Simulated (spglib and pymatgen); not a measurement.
Space group R-3c, hexagonal axes (No. 167); a = 9.0426 Å, b = 9.0426 Å, c = 10.4089 Å, α = 90.00°, β = 90.00°, γ = 120.00°

| atom | site | symmetry | x | y | z |
|---|---|---|---|---|---|
| Ca | 18e | .2 | 0.3688 | 0.3688 | 0.2500 |
| Co | 6b | -3. | 0.0000 | 0.0000 | 0.0000 |
| Co | 6a | 32 | 0.0000 | 0.0000 | 0.2500 |
| O | 36f | 1 | 0.1742 | 0.1528 | 0.1148 |

Q: How many optical modes are there at Γ, of which symmetry, and which show in IR and Raman spectra?

A: Point group -3m, 22 atoms in the primitive cell, 66 modes. Γ = 4A1g + 6A2g + 10Eg + 5A1u + 7A2u + 12Eu. Acoustic: A2u + Eu. IR active: 6A2u + 11Eu. Raman active: 4A1g + 10Eg. Silent: 6A2g + 5A1u. (Labels as in phonopy's character tables, standard setting.)

Q: Can this crystal be polar, piezoelectric or chiral, and how many independent tensor components has it?

A: 
- Point group: -3m
- Centre of inversion: yes
- Chiral (Sohncke) group: no
- Spontaneous polarisation: forbidden
- Dielectric tensor: 2 independent; non-zero ε11, ε22, ε33
- Piezoelectric tensor: all zero
- Elastic tensor: 6 independent; non-zero C11, C12, C13, C14, C22, C23, C24, C33, C44, C55, C56, C66

(Cartesian frame: a along x, b in the xy plane; Voigt indices.)

The structure is the DFT-relaxed one (GGA, GGA+U or r2SCAN) of Materials Project entry mp-18792. (spglib and pymatgen; tolerance 0.01 Å.)
